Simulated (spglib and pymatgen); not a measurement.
## RbFe(MoO4)2 in P-3m1

```cif
data_FeMo2O8Rb
_chemical_formula_sum 'Rb1 Fe1 Mo2 O8'
_space_group_name_H-M_alt 'P-3m1'
_space_group_IT_number 164
_space_group_name_Hall '-P 3 2"'
_cell_length_a 5.78840
_cell_length_b 5.78840
_cell_length_c 7.87730
_cell_angle_alpha 90.000
_cell_angle_beta 90.000
_cell_angle_gamma 120.000
loop_
_atom_site_label
_atom_site_type_symbol
_atom_site_symmetry_multiplicity
_atom_site_Wyckoff_symbol
_atom_site_fract_x
_atom_site_fract_y
_atom_site_fract_z
_atom_site_occupancy
Rb1 Rb 1 b 0.00000 0.00000 0.50000 1
Fe1 Fe 1 a 0.00000 0.00000 0.00000 1
Mo1 Mo 2 d 0.33333 0.66667 0.22085 1
O1 O 6 i 0.16144 0.32288 0.15136 1
O2 O 2 d 0.33333 0.66667 0.44322 1
```

### Question
How many optical modes are there at Γ, of which symmetry, and which show in IR and Raman spectra?

### Answer
Point group -3m, 12 atoms in the primitive cell, 36 modes. Γ = 4A1g + A2g + 5Eg + A1u + 6A2u + 7Eu. Acoustic: A2u + Eu. IR active: 5A2u + 6Eu. Raman active: 4A1g + 5Eg. Silent: A2g + A1u. (Labels as in phonopy's character tables, standard setting.)

Structure: Materials Project mp-18868, relaxed with DFT. By spglib and pymatgen, symprec 0.01 Å.
